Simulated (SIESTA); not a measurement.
SIESTA 5.4.2, DFT, PBE, numerical atomic orbitals DZP, PseudoDojo PBE standard norm-conserving (rewritten from UPF to PSML): MoS2, atoms displaced (from the phase in space group 194, mp-2815) (S4Mo2), 6 atoms, spin-polarised from a ferromagnetic start (2 μB on Mo), ending non-magnetic. Basis and mesh were picked for this test and aren't claimed converged.

```json
{
 "cell": "3.19, 3.19, 13.38 Å; 90, 90, 120°",
 "distance_to_the_nearest_atom": "2.32 to 2.41 Å",
 "task": "scf",
 "k mesh": "6×6×1",
 "PAO.BasisSize": "DZP",
 "PAO.EnergyShift": "0.01 Ry",
 "MeshCutoff": "300 Ry",
 "ElectronicTemperature": "300 K",
 "MaxSCFIterations": "200",
 "SCF.DM.Tolerance": "0.0001",
 "spin": "polarized",
 "Diag.ParallelOverK": "true",
 "SolutionMethod": "diagon (default)",
 "Diag.Algorithm": "Divide-and-Conquer (default)",
 "SCF.H.Tolerance": "0.001 eV (default)",
 "k-points (for each spin)": "22",
 "basis_orbitals": "90",
 "electrons": "52",
 "real_space_mesh": "30×30×144"
}
```

Settings of this run: SCF.Mixer.Method = Pulay, SCF.Mixer.Weight = 0.01, SCF.Mixer.History = 6, SCF.Mix = Hamiltonian, SCF.Mixer.Variant = stable, SCF.Mix.Spin = all; 2 ranks.

```tsv
iteration	FreeEng (eV)	dDmax	dHmax (eV)
1	-4995.070327	0.546073	23.196989
2	-4997.640990	0.010601	22.180315
3	-5023.044345	0.239044	2.812451
4	-5019.430594	0.109398	9.837110
5	-5021.285720	0.032052	7.986893
6	-5021.598239	0.008237	7.547075
7	-5022.319261	0.141755	5.533295
8	-5014.757926	0.056223	11.931717
9	-5016.739598	0.014181	10.834524
10	-5024.206022	0.091194	1.576327
11	-5023.480256	0.023822	4.021230
12	-5024.403321	0.035577	0.694913
13	-5024.416085	0.002552	0.471637
14	-5024.424602	0.003976	0.097515
…	…	…	…
21	-5024.430612	0.000702	0.021564
22	-5024.430617	0.000045	0.021358
23	-5024.430593	0.000349	0.021704
24	-5024.430557	0.000192	0.018960
25	-5024.430559	0.000014	0.018536
26	-5024.430804	0.001356	0.006715
27	-5024.430805	0.000035	0.006890
28	-5024.430810	0.000187	0.004934
…	…	…	…
33	-5024.430812	0.000043	0.003486
34	-5024.430814	0.000077	0.002401
35	-5024.430814	0.000015	0.001943
36	-5024.430814	0.000028	0.001516
37	-5024.430814	0.000017	0.001372
38	-5024.430814	0.000051	0.001182
39	-5024.430814	0.000022	0.001015
40	-5024.430814	0.000018	0.000909
```

It converged after 40 SCF iterations.

Question: The cycle is slow. Which setting should be changed?

Answer: One answer among several that fit: SCF.Mixer.Weight = 0.25 (16 SCF iterations) or SCF.Mixer.Weight = 0.35 (16 SCF iterations), all else kept. The other changes of this size gave: SCF.Mixer.Weight = 0.8 (20); SCF.Mixer.Weight = 0.05 (24); SCF.Mixer.Weight = 0.02 (32). The first change moves the result by: energy equal as printed, forces (largest component) 0.21 meV/Å, pressure under 0.001 GPa, site moments under 0.001 μB. Counts are of single runs.
